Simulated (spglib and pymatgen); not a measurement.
# CrIrO$_{4}$ in Cmmm

Space group Cmmm (No. 65); a = 6.3026 Å, b = 6.3360 Å, c = 3.0651 Å, α = 90.00°, β = 90.00°, γ = 90.00°

```
atom  site  symmetry       x       y       z
----  ----  --------  ------  ------  ------
Cr      2d       mmm  0.5000  0.5000  0.5000
Ir      2b       mmm  0.0000  0.5000  0.0000
O       4g       2mm  0.1907  0.0000  0.0000
O       4j       m2m  0.5000  0.1983  0.5000
```

In the conventional cell, repeated periodically, the O atom at (0.1907, 0.0000, 0.0000) of the first cell is replaced by Sc; no atom relaxes.

Question: Which space group has the crystal after this change?

Answer: Orthorhombic, point group mm2 (order 4, from 8), Pearson symbol oP12. (No energy is implied.) Sites in one of the equivalent settings:

Space group Pmm2 (No. 25); a = 3.065 Å, b = 6.336 Å, c = 6.303 Å, α = 90.00°, β = 90.00°, γ = 90.00°

| atom | site | symmetry | x | y | z |
|---|---|---|---|---|---|
| Cr | 1c | mm2 | 0.5000 | 0.0000 | 0.0000 |
| Ir | 1a | mm2 | 0.0000 | 0.0000 | 0.5000 |
| O | 1a | mm2 | 0.0000 | 0.0000 | 0.1907 |
| Sc | 1a | mm2 | 0.0000 | 0.0000 | 0.8093 |
| O | 2h | m.. | 0.5000 | 0.1983 | 0.5000 |
| Cr | 1d | mm2 | 0.5000 | 0.5000 | 0.5000 |
| Ir | 1b | mm2 | 0.0000 | 0.5000 | 0.0000 |
| O | 1b | mm2 | 0.0000 | 0.5000 | 0.6907 |
| O | 1b | mm2 | 0.0000 | 0.5000 | 0.3093 |
| O | 2h | m.. | 0.5000 | 0.3017 | 0.0000 |

Coordinates from mp-753633 of the Materials Project (computed, not measured). Worked out with spglib and pymatgen to 0.01 Å.
